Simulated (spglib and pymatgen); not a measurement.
Simulated powder pattern, Cu Kα, λ = 1.54184 Å (kinematic, ideal powder, no thermal factors, no anomalous dispersion; the 14 strongest lines at most, above 1 %, up to 2θ = 90°):

```
2θ (°)  I/Imax (%)
------  ----------
21.55           48
25.14           48
27.62          100
27.84           43
28.12           58
29.23           58
29.50           48
30.15           78
30.18           35
30.85           29
31.50           39
32.58           28
35.13           27
43.41           26
```

To which candidate does the pattern belong?
(A) Tl4PbSe3, P4/ncc, origin choice 1 (No. 130), a = b = 8.5551 Å, c = 13.0768 Å, α = β = γ = 90.00°
(B) Tl4SiSe4, C2/c (No. 15), a = 11.8936 Å, b = 7.3940 Å, c = 25.1041 Å, α = γ = 90.00°, β = 99.77°
(C) Na2Si2Se5, Cmcm (No. 63), a = 13.3597 Å, b = 13.3131 Å, c = 10.9617 Å, α = β = γ = 90.00°
(D) Tl3B3Se10, P-1 (No. 2), a = 7.3112 Å, b = 8.3193 Å, c = 14.8623 Å, α = 103.96°, β = 94.70°, γ = 93.48°

B, Tl4SiSe4, C2/c (No. 15), a = 11.8936 Å, b = 7.3940 Å, c = 25.1041 Å, α = γ = 90.00°, β = 99.77°

Other candidates: Na2Si2Se5, DFT-relaxed, Materials Project mp-18562; Tl4PbSe3, DFT-relaxed, Materials Project mp-1195087; Tl3B3Se10, DFT-relaxed, Materials Project mp-542058.

Coordinates from mp-28334 of the Materials Project (computed, not measured). (spglib and pymatgen; tolerance 0.01 Å.)
